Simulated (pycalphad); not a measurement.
CALPHAD calculation (pycalphad, COST 507 light-alloy database (1999)), 1 atm. These are 1990s assessments: newer ones move some temperatures and phases. Kinetics are ignored, which matters at the lower temperatures.

Problem. How does the equilibrium phase assembly of Ti-33.78Ta (at.%) change on cooling from 2577 °C to 227 °C?

Solution. 
```tsv
T (°C)	phases above	phases below
2053.4	LIQUID	BCC_A2 + LIQUID
1919.8	BCC_A2 + LIQUID	BCC_A2
635.8	BCC_A2	BCC_A2 + HCP_A3
```
Changes were sought between steps of 50 K, so a narrower field can be missed.

BCC_A2 is bcc; HCP_A3 is hcp.
